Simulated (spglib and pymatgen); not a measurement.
BaHBrO in Pnma

Space group Pnma (No. 62); a = 7.6233 Å, b = 4.4105 Å, c = 10.5088 Å, α = 90.00°, β = 90.00°, γ = 90.00°

```csv
atom,site,symmetry,x,y,z
Ba,4c,.m.,0.1974,0.2500,0.9079
H,4c,.m.,0.2381,0.7500,0.0983
Br,4c,.m.,0.4643,0.2500,0.1770
O,4c,.m.,0.1400,0.7500,0.0400
```

### Question
Generate every atomic position in the conventional cell.

### Answer
16 atoms, in fractional coordinates:

| atom | x | y | z |
|---|---|---|---|
| Ba | 0.1974 | 0.2500 | 0.9079 |
| Ba | 0.3026 | 0.7500 | 0.4079 |
| Ba | 0.6974 | 0.2500 | 0.5921 |
| Ba | 0.8026 | 0.7500 | 0.0921 |
| H | 0.2381 | 0.7500 | 0.0983 |
| H | 0.2619 | 0.2500 | 0.5983 |
| H | 0.7381 | 0.7500 | 0.4017 |
| H | 0.7619 | 0.2500 | 0.9017 |
| Br | 0.0357 | 0.7500 | 0.6770 |
| Br | 0.4643 | 0.2500 | 0.1770 |
| Br | 0.5357 | 0.7500 | 0.8230 |
| Br | 0.9643 | 0.2500 | 0.3230 |
| O | 0.1400 | 0.7500 | 0.0400 |
| O | 0.3600 | 0.2500 | 0.5400 |
| O | 0.6400 | 0.7500 | 0.4600 |
| O | 0.8600 | 0.2500 | 0.9600 |

Coordinates from mp-643036 of the Materials Project (computed, not measured). Worked out with spglib and pymatgen to 0.01 Å.
